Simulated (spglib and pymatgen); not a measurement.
**Sr$_{2}$SnO$_{4}$: a form to analyse**

Space group P4₂/ncm, origin choice 1 (No. 138); a = b = 5.7774 Å, c = 12.5345 Å, α = β = γ = 90.00°

| atom | site | symmetry | x | y | z |
|---|---|---|---|---|---|
| Sr | 8i | ..m | 0.7387 | 0.2387 | 0.1032 |
| Sn | 4c | ..2/m | 0.2500 | 0.2500 | 0.2500 |
| O | 8i | ..m | 0.2861 | 0.2139 | 0.0872 |
| O | 4a | 2.22 | 0.0000 | 0.0000 | 0.2500 |
| O | 4e | 2.mm | 0.0000 | 0.5000 | 0.2253 |

Primitive lattice vectors (Å):
```
 5.7774   0.0000   0.0000
 0.0000   5.7774   0.0000
 0.0000   0.0000  12.5345
```

Give the reciprocal lattice vectors (with 2π) and the volume of the Brillouin zone.

rows in 1/Å:
```
1.0875  0.0000  0.0000
0.0000  1.0875  0.0000
0.0000  0.0000  0.5013
```

Zone volume 0.5929 Å⁻³.

Reduce the Γ-centred 8×8×4 Monkhorst–Pack mesh by symmetry and time reversal: how many points are left?

45 of 256.

Coordinates from mp-4287 of the Materials Project (computed, not measured). (spglib and pymatgen; tolerance 0.01 Å.)
